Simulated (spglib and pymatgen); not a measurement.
**GdRh$_{5}$ in P6/mmm**

Space group P6/mmm (No. 191); a = b = 5.2649 Å, c = 4.3331 Å, α = β = 90.00°, γ = 120.00°

```json
[
 {"atom": "Gd", "site": "1a", "symmetry": "6/mmm", "x": "0.0000", "y": "0.0000", "z": "0.0000"},
 {"atom": "Rh", "site": "3g", "symmetry": "mmm", "x": "0.5000", "y": "0.5000", "z": "0.5000"},
 {"atom": "Rh", "site": "2c", "symmetry": "-6m2", "x": "0.3333", "y": "0.6667", "z": "0.0000"}
]
```

### Question
Decompose the zone-centre vibrations into irreducible representations and say which are IR or Raman active.

### Answer
Point group 6/mmm, 6 atoms in the primitive cell, 18 modes. Γ = B1g + E2g + 3A2u + B1u + B2u + 4E1u + E2u. Acoustic: A2u + E1u. IR active: 2A2u + 3E1u. Raman active: E2g. Silent: B1g + B1u + B2u + E2u. (Labels as in phonopy's character tables, standard setting.)

Coordinates from mp-571283 of the Materials Project (computed, not measured). Analysis: spglib and pymatgen, 0.01 Å.
